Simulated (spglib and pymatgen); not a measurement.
**Ce$_{2}$InPt$_{2}$: one structure**

Space group P4/mbm (No. 127); a = b = 7.8336 Å, c = 3.8083 Å, α = β = γ = 90.00°

| atom | site | symmetry | x | y | z |
|---|---|---|---|---|---|
| Ce | 4h | m.2m | 0.3282 | 0.1718 | 0.5000 |
| In | 2a | 4/m.. | 0.0000 | 0.0000 | 0.0000 |
| Pt | 4g | m.2m | 0.1320 | 0.3680 | 0.0000 |

Question: List the spots of the zero-order Laue zone for the beam along [210].

Answer: one of each Friedel pair, out to 0.90 1/Å (kinematic intensities, thin crystal, no double diffraction; above 0.5 % of the strongest):

| hkl | g (1/Å) | d (Å) | I (%) |
|---|---|---|---|
| 001 | 0.263 | 3.808 | 3.1 |
| 1 -2 1 | 0.388 | 2.578 | 61 |
| 1 -2 -1 | 0.388 | 2.578 | 61 |
| 002 | 0.525 | 1.904 | 100 |
| 2 -4 0 | 0.571 | 1.752 | 7.2 |
| 2 -4 1 | 0.628 | 1.591 | 1.0 |
| 2 -4 -1 | 0.628 | 1.591 | 1.0 |
| 2 -4 2 | 0.776 | 1.289 | 3.8 |
| 2 -4 -2 | 0.776 | 1.289 | 3.8 |
| 003 | 0.788 | 1.269 | 2.2 |
| 1 -2 3 | 0.838 | 1.193 | 14 |
| 1 -2 -3 | 0.838 | 1.193 | 14 |
| 3 -6 0 | 0.856 | 1.168 | 2.4 |
| 3 -6 1 | 0.896 | 1.116 | 2.4 |
| 3 -6 -1 | 0.896 | 1.116 | 2.4 |

Coordinates from mp-20357 of the Materials Project (computed, not measured). By spglib and pymatgen, symprec 0.01 Å.
